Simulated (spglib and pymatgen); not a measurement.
## CsEuCl3: a form to analyse

CsEuCl3: orthorhombic, a = 7.9642 Å, b = 11.2114 Å, c = 7.8479 Å, α = 90.00°, β = 90.00°, γ = 90.00°.

**Question.** Give the spacings of the planes (2 -2 1) and (110) and the angle between them.

**Answer.** d(2 -2 1) = 3.000 Å, d(110) = 6.493 Å, angle between normals 72.3°; both lie in the zone [-1 1 4].

**Question.** Give the spacings of the planes (1 -1 3) and (210) and the angle between them.

**Answer.** d(1 -1 3) = 2.426 Å, d(210) = 3.752 Å, angle between normals 77.6°; both lie in the zone [-1 2 1].

**Question.** Compute d for (301) and (-2 1 3) and their interplanar angle.

**Answer.** d(301) = 2.515 Å, d(-2 1 3) = 2.146 Å, angle between normals 104.3°; both lie in the zone [-1 -11 3].

Structure: Materials Project mp-1213256, relaxed with DFT. Worked out with spglib and pymatgen to 0.01 Å.
